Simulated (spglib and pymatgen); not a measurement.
**HoZn in Pm-3m**

Space group Pm-3m (No. 221); a = b = c = 3.5281 Å, α = β = γ = 90.00°

```csv
atom,site,symmetry,x,y,z
Ho,1a,m-3m,0.0000,0.0000,0.0000
Zn,1b,m-3m,0.5000,0.5000,0.5000
```

Q: Decompose the zone-centre vibrations into irreducible representations and say which are IR or Raman active.

A: Point group m-3m, 2 atoms in the primitive cell, 6 modes. Γ = 2T1u. Acoustic: T1u. IR active: T1u. Raman active: none. Silent: none. (Labels as in phonopy's character tables, standard setting.)

The structure is the DFT-relaxed one (GGA, GGA+U or r2SCAN) of Materials Project entry mp-2249. Worked out with spglib and pymatgen to 0.01 Å.
